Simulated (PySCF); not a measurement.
Al₂H₈N₂O₄, neutral, multiplicity 1. Atoms are numbered in the order given.

```xyz
16

Al     0.0000     0.0000     1.3946
Al     0.0000     0.0000    -1.3946
N     -1.3431     0.1629     0.0000
H     -2.0581    -0.5637     0.0000
H     -1.8220     1.0647     0.0000
O      0.0169     1.5152     2.2084
H      0.5612     1.6946     2.9755
O     -0.0169    -1.5152     2.2084
H     -0.5612    -1.6946     2.9755
N      1.3431    -0.1629     0.0000
H      1.8220    -1.0647     0.0000
H      2.0581     0.5637     0.0000
O      0.0169     1.5152    -2.2084
H      0.5612     1.6946    -2.9755
O     -0.0169    -1.5152    -2.2084
H     -0.5612    -1.6946    -2.9755
```
Charge 0, spin multiplicity 1.

Geometry: PBE0-D3(BJ)/def2-SVP. The isomer is the one that the SMILES or the coordinates give; other isomers of the formula were not compared. The values are those of a single conformer.

Calculation: r2SCAN/def2-SVP run with PySCF.

Symmetry labels are those of the subgroup C2h that the program uses (full group C2h).

Q: List the valence orbital energies around the gap with their symmetry. (The exact figures need the calculation; the answer reports its results.)

A: 
```csv
orbital,symmetry,energy (eV)
HOMO−7,Ag,-7.90
HOMO−6,Au,-7.73
HOMO−5,Bu,-7.27
HOMO−4,Bg,-6.90
HOMO−3,Ag,-6.79
HOMO−2,Au,-6.75
HOMO−1,Bu,-6.67
HOMO,Bg,-6.52
LUMO,Ag,0.26
LUMO+1,Au,1.40
LUMO+2,Bu,1.70
LUMO+3,Bu,2.01
```
